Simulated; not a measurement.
# Unnamed-code run on TiO2 (Cmm2, 6 atoms in the cell): self-consistent single point

Method of the run: PBE, PAW files (plane waves; the unnamed code).

This input was run:

Input for the unnamed code:
```yaml
# TiO2
crystal:
  lattice:
    - [4.576230, 0.000000, 0.000000]
    - [0.000000, 4.576230, 0.000000]
    - [0.000000, 0.000000, 2.951120]
  atoms:
    - { symbol: Ti, position: [0.000000, 0.000000, 0.016943] }
    - { symbol: Ti, position: [0.500000, 0.500000, 0.500000] }
    - { symbol: O, position: [0.305000, 0.305000, 0.000000] }
    - { symbol: O, position: [0.805000, 0.195000, 0.500000] }
    - { symbol: O, position: [0.195000, 0.805000, 0.500000] }
    - { symbol: O, position: [0.695000, 0.695000, 0.000000] }
basis:
  ecutwfc: 420.0
kpoints:
  mp_grid: { grid: [5, 5, 7] }
hamiltonian:
  xc: pbe
  pseudopotentials: { paw: { folder: ./paw }, kind: paw }
scf:
  occupations: { method: fermi_dirac, width: 0.05 }
output:
  forces: true
  eigenvalues: true
  stress: true
```

Output, abridged:

```
WARN dft: RAYON_NUM_THREADS=1 ignored (pool sized by the plan → 1); use --threads N
Pseudopotentials: kind: paw
Pseudopotential: Ti, paw, valence charge 12
Pseudopotential: O, paw, valence charge 6
Crystal: 6 atoms, lattice volume = 61.802 Å³
Basis set: ecut = 420 eV, 1193 PW (Γ), exchange–correlation on 64×64×40 points (8 copies of the dense FFT grid, shifted against one another)
Bands: 30, of which v1, the nominal top of the filled ones, is band 24 counted from 1 (23 counted from 0)
Symmetry: 4 space group operations
Space group: Cmm2 (ITA 35), of the structure as read, at distance tolerance 4.0e-5 Å
k-points: 36 of 175 (time reversal used)
Initial density: superposition of atomic densities (chi_scale 0.1, normalization cell, long waves kept (reshape's long-wave potential 0.00 eV rms))
Initial wavefunctions: pseudopotential atomic-orbital guess
Eigensolver: davidson
Functional: x = pbe(κ = 0.804, μ = 0.2195149727645171), c = pbe(β = 0.06672455060314922)
SCF iter   1: F=—  HF=-7277.529373 eV  |F-HF|=—  |Δ(HF+E_count)|=         —  Δρ=6.71e-2  dr2=2.69e0  ethr=3.10e-3  ⟨swp⟩=5.4  Hψ=3663  notcnv=0
all-band conjugate gradients solve this SCF's bands
preconditioner: auto → Resta (q_TF=auto, 2.616 Å⁻¹)
SCF iter   2: F=—  HF=-7277.283893 eV  |F-HF|=—  |Δ(HF+E_count)|=   2.45e-1  Δρ=3.48e-2  dr2=7.05e-1  ethr=3.10e-3  ⟨swp⟩=2.9  Hψ=2077  notcnv=0  defer=40
SCF iter   3: F=—  HF=-7277.256667 eV  |F-HF|=—  |Δ(HF+E_count)|=   2.72e-2  Δρ=8.42e-3  dr2=4.90e-2  ethr=1.47e-3  ⟨swp⟩=2.6  Hψ=1767  notcnv=0  defer=40
SCF iter   4: F=—  HF=-7277.266456 eV  |F-HF|=—  |Δ(HF+E_count)|=   9.79e-3  Δρ=1.97e-3  dr2=2.91e-3  ethr=1.02e-4  ⟨swp⟩=2.0  Hψ=1802  notcnv=0  defer=40
SCF iter   5: F=—  HF=-7277.268461 eV  |F-HF|=—  |Δ(HF+E_count)|=   2.01e-3  Δρ=3.60e-4  dr2=8.55e-5  ethr=6.07e-6  ⟨swp⟩=2.0  Hψ=1469  notcnv=0  defer=40
SCF iter   6: F=—  HF=-7277.268481 eV  |F-HF|=—  |Δ(HF+E_count)|=   2.03e-5  Δρ=9.93e-5  dr2=6.20e-6  ethr=1.78e-7  ⟨swp⟩=2.1  Hψ=1635  notcnv=0  defer=40
SCF iter   7: F=—  HF=-7277.268488 eV  |F-HF|=—  |Δ(HF+E_count)|=   6.60e-6  Δρ=2.78e-5  dr2=4.72e-7  ethr=1.29e-8  ⟨swp⟩=2.0  Hψ=1526  notcnv=0  defer=40
SCF iter   8: F=-7277.268489 eV  HF=-7277.268489 eV  |F-HF|=1.07e-8  |Δ(HF+E_count)|=   4.63e-7  Δρ=5.61e-6  dr2=1.28e-8  ethr=2.08e-10  ⟨swp⟩=8.2  Hψ=4496  notcnv=0
SCF 1 converged in 8 iterations: F = -7277.268489 eV  dr2 = 1.28e-8
SCF converged after 8 iterations
Free energy (F): -7277.268489 eV
Harris-Foulkes:  -7277.268489 eV  (|F-HF|=1.07e-8)
Internal energy: -7277.268489 eV  (E = F + TS)
E sigma→0 (E₀):  -7277.268489 eV
Fermi energy:    10.138633 eV
--- Per-component energies (eV) ---
  E_band       = -387.676850
  E_kinetic    = 1234.334421
  E_local      = -3178.385254  (includes V_loc(G=0)·N_el)
  E_nonlocal   = 323.377815
  E_hartree    = 1202.907830
  E_xc         = -521.149293
  E_vxc        = -659.636257  (∫ρ·V_xc dr)
  E_paw        = -2730.428333  (= ΣΔE_a)
  E_vpaw       = -513.183546  (= ΣTr[D̂ρ^β])
  E_aug_tail   = 0.002952  (compensation charges beyond the density's cutoff)
  E_ewald      = -3607.928626
  E_smearing   = -0.000000  (= −TS)
  E_closure    = -0.000000  (closes the sum)
  Σ components = -7277.268489   (vs F -7277.268489, Δ=0.00e0)
--- Forces (eV/Å), atoms counted from 1 ---
  atom   1  Ti    -0.00000000     0.00000000    -0.07427845
  atom   2  Ti    -0.00000000     0.00000000     0.01645235
  atom   3  O     -0.10384633    -0.10384633    -0.00941146
  atom   4  O     -0.12923586     0.12923586     0.03832756
  atom   5  O      0.12923586    -0.12923586     0.03832756
  atom   6  O      0.10384633     0.10384633    -0.00941146
  max |Σ_I F_I| component: 6.10e-6 eV/Å
--- Stress (GPa, compression-positive) ---
        8.030362      -0.182344      -0.000000
       -0.182344       8.030362      -0.000000
       -0.000000      -0.000000       7.537863
  P = ⅓ Tr σ = 7.8662 GPa (78.662 kbar)
  The stress holds the Pulay correction. Without it, at fixed plane waves, as pw.x and ABINIT print it: P = 7.4300 GPa
--- Band table (eV; the first three rows and the last of 36) ---
  k-point 0: bands = ["-47.6047", "-47.5777", "-23.9430", "-23.9404", "-23.7694", "-23.7610", "-23.7280", "-23.6880", "-9.0387", "-7.8637", "-7.0918", "-7.0853", "3.4016", "3.8042", "4.2277", "5.3317", "5.3348", "6.6494", "6.6522", "7.2078", [...]
  k-point 1: bands = ["-47.5961", "-47.5702", "-23.9193", "-23.9175", "-23.8171", "-23.7816", "-23.7651", "-23.7576", "-8.8251", "-7.7425", "-7.1952", "-7.1891", "3.6955", "4.0268", "4.4638", "5.1449", "5.1479", "6.6304", "7.0231", "7.0255", [...]
  k-point 2: bands = ["-47.5767", "-47.5536", "-24.0119", "-23.9869", "-23.8632", "-23.8618", "-23.7579", "-23.7536", "-8.2990", "-7.5079", "-7.4260", "-7.4207", "4.3935", "4.5184", "5.0872", "5.0904", "5.1475", "5.6351", "6.4463", "7.4495", [...]
  k-point 35: bands = ["-47.5606", "-47.5404", "-24.1619", "-24.1511", "-23.8085", "-23.8060", "-23.7632", "-23.7613", "-7.8204", "-7.6922", "-7.4861", "-7.3594", "4.2545", "4.4736", "4.6929", "4.8339", "5.5345", "5.8302", "6.5704", "6.6003", [...]
```

The run converged in 8 iterations.

The starting cell has typed, rounded lattice constants, without a prior relaxation at this level. Its lattice was rescaled by up to half a per cent. One atom was moved a little off its site on purpose. With a pressure of about 8 GPa the cell is away from its equilibrium volume at this level. The unnamed code's pressure includes its estimate of the finite-basis (Pulay) stress.
